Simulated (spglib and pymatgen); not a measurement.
## YbRu₂ in P6₃/mmc

```cif
data_Ru8Yb4
_chemical_formula_sum 'Yb4 Ru8'
_space_group_name_H-M_alt 'P63/mmc'
_space_group_IT_number 194
_space_group_name_Hall '-P 6c 2c'
_cell_length_a 5.21839
_cell_length_b 5.21839
_cell_length_c 8.87282
_cell_angle_alpha 90.000
_cell_angle_beta 90.000
_cell_angle_gamma 120.000
loop_
_atom_site_label
_atom_site_type_symbol
_atom_site_symmetry_multiplicity
_atom_site_Wyckoff_symbol
_atom_site_fract_x
_atom_site_fract_y
_atom_site_fract_z
_atom_site_occupancy
Yb1 Yb 4 f 0.33333 0.66667 0.06454 1
Ru1 Ru 2 a 0.00000 0.00000 0.00000 1
Ru2 Ru 6 h 0.34356 0.17178 0.25000 1
```

### Question
What layers does a cut along (001) meet, and what is the surface unit cell?

### Answer
Surface mesh 5.218 Å × 5.218 Å, angle 120.0°, area 23.58 Å². The stacking repeats (up to a lateral shift) every 8.873 Å. Layers (atoms within 0.1 Å grouped), per mesh:

```json
[
 {"layer": "1", "height (Å)": "0.00", "atoms": "Ru3", "gap to next (Å)": "1.65"},
 {"layer": "2", "height (Å)": "1.65", "atoms": "Yb", "gap to next (Å)": "0.57"},
 {"layer": "3", "height (Å)": "2.22", "atoms": "Ru", "gap to next (Å)": "0.57"},
 {"layer": "4", "height (Å)": "2.79", "atoms": "Yb", "gap to next (Å)": "1.65"},
 {"layer": "5", "height (Å)": "4.44", "atoms": "Ru3", "gap to next (Å)": "1.65"},
 {"layer": "6", "height (Å)": "6.08", "atoms": "Yb", "gap to next (Å)": "0.57"},
 {"layer": "7", "height (Å)": "6.65", "atoms": "Ru", "gap to next (Å)": "0.57"},
 {"layer": "8", "height (Å)": "7.23", "atoms": "Yb", "gap to next (Å)": "1.65"}
]
```

The structure is the DFT-relaxed one (GGA, GGA+U or r2SCAN) of Materials Project entry mp-1102295. Analysis: spglib and pymatgen, 0.01 Å.
